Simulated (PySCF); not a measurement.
Gas-phase reaction: 2 CCl3 + 2 C2H3 (vinyl) + 3 HCl = 3 CH3CCl3

Method: PySCF energies (xtb for GFN2) plus ideal-gas RRHO corrections (1 bar). † marks an energy on the PBE0/def2-TZVP geometry and frequencies; other levels use their own. 6-31G* has spherical d functions here. Open shells (unrestricted): CCl3 (multiplicity 2), C2H3 (vinyl) (multiplicity 2); the rest are closed-shell singlets. GFN2 has no spin-polarisation term. B3LYP is the form with VWN-RPA correlation. The harmonic model lacks anharmonicity and excited electronic states, which grow with temperature; levels with a mode under 35 cm⁻¹ are left out. Internal rotation in CH3CCl3 is treated as a harmonic vibration of one conformer, which makes the entropy rough.

```
level              ΔE electronic, kJ  ΔH°(298 K), kJ  ΔS°(298 K), J/K  ΔG°(1600 K), kJ
-----------------  -----------------  --------------  ---------------  ---------------
B3LYP/6-31G*                    -951            -881             -672              187
B3LYP/def2-TZVP†                -841            -774             -673              294
BLYP/def2-TZVP†                 -794            -726             -673              342
GFN2-xTB                       -1205           -1131             -657              -90
M06-2X/def2-TZVP†               -973            -905             -673              162
PBE0/def2-QZVP†                 -915            -847             -673              221
PBE0/def2-SVP†                  -977            -910             -673              158
PBE0/def2-TZVP                  -928            -860             -673              208
r2SCAN/def2-TZVP†               -899            -831             -673              237
LDA/def2-TZVP†                 -1127           -1060             -673                8
```
ΔH° is lowest at GFN2-xTB and highest at BLYP/def2-TZVP†. No reference value is set beside these.
